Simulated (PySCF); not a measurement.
Gas-phase reaction: GaH3.NH3 ⇌ GaH + H2 + NH3

Computed with PySCF and rigid-rotor harmonic-oscillator thermochemistry at 1 bar. † marks an energy on the PBE0/def2-TZVP geometry and frequencies; other levels use their own. CCSD(T) freezes the core. 6-31G* has spherical d functions here. All species are closed-shell singlets. B3LYP is the form with VWN-RPA correlation. Ga: all electrons, no relativistic terms. Adducts (GaH3.NH3) have no counterpoise correction, and HF, PBE, BLYP, B3LYP and PBE0 lack dispersion. GaH3.NH3, GaH: computed as isolated molecules; such fragments, hydroxides, amides, oligomers or adducts are transient or little studied in the gas. CCSD(T) isn't extrapolated to the basis-set limit.

```csv
level,"ΔH°(298 K), kJ"
B3LYP/def2-TZVP†,?
BLYP/def2-TZVP†,114
CCSD(T)/def2-TZVPP†,177
HF/6-31G*,?
M06-2X/def2-TZVP†,?
PBE/def2-SVP,?
PBE/def2-TZVP†,156
LDA/def2-TZVP†,228
```

**Question.** Complete the blanks.

**Answer.** 
- B3LYP/def2-TZVP†, ΔH°(298 K), kJ: 137
- HF/6-31G*, ΔH°(298 K), kJ: 164
- M06-2X/def2-TZVP†, ΔH°(298 K), kJ: 162
- PBE/def2-SVP, ΔH°(298 K), kJ: 188
